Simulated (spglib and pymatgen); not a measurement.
The cell below is in an arbitrary setting: basis, origin, orientation and order of atoms are not standard.

```yaml
crystal:
  lattice:
    - [7.20215, 9.22144, -11.50217]
    - [6.41738, 11.83900, -9.89502]
    - [7.69211, 4.37868, -3.37549]
  atoms:
    - { symbol: Na, position: [0.25801, 0.73843, 0.05559] }
    - { symbol: Na, position: [0.42468, 0.23843, 0.05559] }
    - { symbol: Na, position: [0.61897, 0.73843, 0.36130] }
    - { symbol: Na, position: [0.92468, 0.73843, 0.36130] }
    - { symbol: Na, position: [0.59135, 0.73843, 0.05559] }
    - { symbol: Na, position: [0.23039, 0.73843, 0.44417] }
    - { symbol: O, position: [0.20612, 0.23843, 0.05924] }
    - { symbol: O, position: [0.38252, 0.73843, 0.59775] }
    - { symbol: O, position: [0.99121, 0.23843, 0.70397] }
    - { symbol: O, position: [0.64324, 0.23843, 0.40356] }
    - { symbol: O, position: [0.85815, 0.23843, 0.40356] }
    - { symbol: O, position: [0.63959, 0.23843, 0.05924] }
    - { symbol: O, position: [0.11665, 0.73843, 0.86362] }
    - { symbol: O, position: [0.20977, 0.23843, 0.70397] }
    - { symbol: O, position: [0.73271, 0.73843, 0.43953] }
    - { symbol: O, position: [0.92468, 0.73843, 0.59775] }
    - { symbol: O, position: [0.92468, 0.73843, 0.86362] }
    - { symbol: O, position: [0.46684, 0.73843, 0.97127] }
    - { symbol: Os, position: [0.09549, 0.23843, 0.71397] }
    - { symbol: Os, position: [0.42468, 0.23843, 0.72640] }
    - { symbol: Os, position: [0.75387, 0.23843, 0.72640] }
```

**Question.** What is the symmetry of this crystal? Give space group, standard cell and sites.

**Answer.** Hexagonal, point group -6m2, Pearson symbol hP21; the primitive cell holds 21 atoms. Sites, in one of the equivalent choices of origin:

Space group P-62m (No. 189); a = b = 9.4729 Å, c = 3.1702 Å, α = β = 90.00°, γ = 120.00°

| atom | site | symmetry | x | y | z |
|---|---|---|---|---|---|
| Na | 1a | -62m | 0.0000 | 0.0000 | 0.0000 |
| Na | 2d | -6.. | 0.3333 | 0.6667 | 0.5000 |
| Na | 3g | m2m | 0.3057 | 0.3057 | 0.5000 |
| Os | 3f | m2m | 0.0000 | 0.3292 | 0.0000 |
| O | 3g | m2m | 0.8080 | 0.8080 | 0.5000 |
| O | 3g | m2m | 0.5422 | 0.5422 | 0.5000 |
| O | 6j | m.. | 0.2186 | 0.4335 | 0.0000 |

Coordinates from mp-1190635 of the Materials Project (computed, not measured). Worked out with spglib and pymatgen to 0.01 Å.
